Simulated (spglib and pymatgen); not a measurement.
# Ho4CdCo in F-43m

```cif
data_Cd16Co16Ho64
_chemical_formula_sum 'Ho64 Cd16 Co16'
_space_group_name_H-M_alt 'F-43m'
_space_group_IT_number 216
_space_group_name_Hall 'F -4 2 3'
_cell_length_a 13.28952
_cell_length_b 13.28952
_cell_length_c 13.28952
_cell_angle_alpha 90.000
_cell_angle_beta 90.000
_cell_angle_gamma 90.000
loop_
_atom_site_label
_atom_site_type_symbol
_atom_site_symmetry_multiplicity
_atom_site_Wyckoff_symbol
_atom_site_fract_x
_atom_site_fract_y
_atom_site_fract_z
_atom_site_occupancy
Ho1 Ho 24 g 0.25000 0.25000 0.56131 1
Ho2 Ho 24 f 0.00000 0.00000 0.31152 1
Ho3 Ho 16 e 0.15368 0.15368 0.15368 1
Cd1 Cd 16 e 0.92002 0.92002 0.92002 1
Co1 Co 16 e 0.35931 0.35931 0.35931 1
```

Problem. Do the factor-group analysis of the Γ-point phonons.

Solution. Point group -43m, 24 atoms in the primitive cell, 72 modes. Γ = 5A1 + 5E + 7T1 + 12T2. Acoustic: T2. IR active: 11T2. Raman active: 5A1 + 5E + 11T2. Silent: 7T1. (Labels as in phonopy's character tables, standard setting.)

The structure is the DFT-relaxed one (GGA, GGA+U or r2SCAN) of Materials Project entry mp-570404. (spglib and pymatgen; tolerance 0.01 Å.)
